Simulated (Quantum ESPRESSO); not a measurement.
Cs3TlF6, space group I4/mmm (No. 139):

```xyz
10
Lattice="-3.4299 3.4299 5.1686 3.4299 -3.4299 5.1686 3.4299 3.4299 -5.1686" Properties=species:S:1:pos:R:3 pbc="T T T"
Cs     0.0000     0.0000     5.1686
Cs     3.4299     0.0000     2.5843
Cs     0.0000     3.4299     2.5843
Tl     0.0000     0.0000     0.0000
F      0.0000     4.7276     0.0000
F      0.0000     2.1321     0.0000
F      2.1321     0.0000     0.0000
F      4.7276     0.0000     0.0000
F      0.0000     0.0000     8.0549
F      0.0000     0.0000     2.2824
```
The geometry is a computed Materials Project entry, not a measured one. It is Cs3TlF6 in I4/mmm; whether this form has been observed was not checked. Stability against distortions was not tested. Forces on the atoms reach 0.22 eV/Å at this level.

```
site  Wyckoff letter  site symmetry
----  --------------  -------------
Cs1                b          4/mmm
Cs2                d           -4m2
Tl                 a          4/mmm
F1                 i            m2m
F2                 e            4mm
```

Cores are frozen. Against all-electron runs on small test molecules, this scheme's |Vzz| missed by −6 to +4 % (−29 % in KF) on F. Cs, Tl had no test against all-electron runs. Spin–orbit coupling is left out, a limit on Cs, Tl.

Problem. Where does symmetry force the field gradient to vanish or to be axial, and what does a PBE PAW density (pw.x of a modified build of Quantum ESPRESSO, JTH datasets) with the all-electron reconstruction of Petrilli and co-workers give?

Solution. 
```json
[
 {"site": "Cs1", "by symmetry": "axial, η = 0 (an axis of order 3 or more)", "Vzz (a.u.)": "-0.997", "η_Q": "0.00"},
 {"site": "Cs2", "by symmetry": "axial, η = 0 (an axis of order 3 or more)", "Vzz (a.u.)": "-1.787", "η_Q": "0.00"},
 {"site": "Tl", "by symmetry": "axial, η = 0 (an axis of order 3 or more)", "Vzz (a.u.)": "2.265", "η_Q": "0.00"},
 {"site": "F1", "by symmetry": "η is free", "Vzz (a.u.)": "0.979", "η_Q": "0.08"},
 {"site": "F2", "by symmetry": "axial, η = 0 (an axis of order 3 or more)", "Vzz (a.u.)": "0.691", "η_Q": "0.00"}
]
```
